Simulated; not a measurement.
A self-consistent single point of a (001) slab of Sc (cut from a parent of space group no. 194; 4 atoms in the cell) with the unnamed code.

Computed with PBE (plane waves, PAW; the unnamed code).

The change in words: vacuum of 7 angstrom (first run: 14 Å). Reference geometry:
```xyz
4
Lattice="3.3199 0.0000 0.0000 -1.6600 2.8751 0.0000 0.0000 0.0000 21.9287" Properties=species:S:1:pos:R:3 pbc="T T T"
Sc     1.6600     0.9584     9.6429
Sc     0.0000     1.9168     7.0000
Sc     1.6600     0.9584    14.9287
Sc     0.0000     1.9168    12.2858
```

Reference input (self-consistent single point, DFT, PBE, plane waves, default PAW files): basis.ecutwfc = 420 eV; kpoints.mp_grid.grid = 10 10 1; hamiltonian.xc = pbe; hamiltonian.pseudopotentials = {kind: paw} (the program's default PAW files); scf.occupations.method = fermi_dirac; scf.occupations.width = 0.1 eV. This run's input differs from it in these lines:

Input for the unnamed code:
```diff
@@ -5,8 +5,8 @@
     - [-1.65996500, 2.87514400, 0.00000000]
-    - [0.00000000, 0.00000000, 21.92871600]
+    - [0.00000000, 0.00000000, 14.92872200]
   atoms:
-    - { symbol: Sc, position: [0.66666700, 0.33333300, 0.43973900] }
-    - { symbol: Sc, position: [0.33333300, 0.66666700, 0.31921600] }
-    - { symbol: Sc, position: [0.66666700, 0.33333300, 0.68078400] }
-    - { symbol: Sc, position: [0.33333300, 0.66666700, 0.56026100] }
+    - { symbol: Sc, position: [0.66666700, 0.33333300, 0.41148300] }
+    - { symbol: Sc, position: [0.33333300, 0.66666700, 0.23444700] }
+    - { symbol: Sc, position: [0.66666700, 0.33333300, 0.76555300] }
+    - { symbol: Sc, position: [0.33333300, 0.66666700, 0.58851700] }
 basis:
```

Output (repeated stretches shortened):

```
SCF iter   1: F=—  HF=-8541.879734 eV  |F-HF|=—  |Δ(HF+E_count)|=         —  Δρ=3.47e-3  dr2=5.77e-2  ethr=1.77e-3  ⟨swp⟩=4.3  Hψ=3441  notcnv=0
all-band conjugate gradients solve this SCF's bands
automatic band count: the SCF goes on with 32 bands, as 27 were too few: the levels above may hold too much charge
preconditioner: auto → LDOS
SCF iter   2: F=—  HF=-8541.875926 eV  |F-HF|=—  |Δ(HF+E_count)|=   3.81e-3  Δρ=1.57e-3  dr2=6.02e-3  ethr=1.31e-4  ⟨swp⟩=1.6  Hψ=616  notcnv=0
   [... lines left out ...]
SCF iter   5: F=—  HF=-8541.876220 eV  |F-HF|=—  |Δ(HF+E_count)|=   4.39e-5  Δρ=1.11e-4  dr2=8.04e-5  ethr=6.01e-7  ⟨swp⟩=2.2  Hψ=696  notcnv=0
SCF iter   6: F=—  HF=-8541.876239 eV  |F-HF|=—  |Δ(HF+E_count)|=   1.88e-5  Δρ=5.12e-5  dr2=5.15e-6  ethr=1.83e-7  ⟨swp⟩=2.6  Hψ=628  notcnv=0
SCF iter   7: F=—  HF=-8541.876241 eV  |F-HF|=—  |Δ(HF+E_count)|=   2.34e-6  Δρ=1.63e-5  dr2=5.40e-7  ethr=1.17e-8  ⟨swp⟩=2.3  Hψ=724  notcnv=0
SCF iter   8: F=-8541.876241 eV  HF=-8541.876241 eV  |F-HF|=2.07e-8  |Δ(HF+E_count)|=   1.64e-7  Δρ=4.95e-6  dr2=4.75e-8  ethr=2.27e-10  ⟨swp⟩=6.8  Hψ=1724  notcnv=0
SCF 1 converged in 8 iterations: F = -8541.876241 eV  dr2 = 4.75e-8
Free energy (F): -8541.876241 eV
Internal energy: -8541.563695 eV  (E = F + TS)
E sigma→0 (E₀):  -8541.719968 eV
Entropy (-TS):   -0.312546 eV (-78.137 meV/atom)
Fermi energy:    5.541352 eV
--- Forces (eV/Å), atoms counted from 1 ---
  atom   1  Sc     0.00000000     0.00000000    -0.22026019
  atom   2  Sc     0.00000000    -0.00000000     0.22704778
  atom   3  Sc     0.00000000     0.00000000    -0.22704778
  atom   4  Sc     0.00000000    -0.00000000     0.22026019
--- Stress (GPa, compression-positive) ---
       -1.474555       0.000000       0.000000
        0.000000      -1.474555       0.000000
        0.000000       0.000000      -1.888186
  P = ⅓ Tr σ = -1.6124 GPa (-16.124 kbar)
  The stress holds the Pulay correction. Without it, at fixed plane waves, as pw.x and ABINIT print it: P = -1.6294 GPa
```

The run converged in 8 iterations. Against the reference run the free energy goes down by 4.4 meV/atom and the largest force goes from 0.269 to 0.227 eV/Å.

The starting cell has typed, rounded lattice constants, without a prior relaxation at this level. The slab is cut from that crystal, and its faces are unrelaxed. Its lattice was rescaled by up to half a per cent.
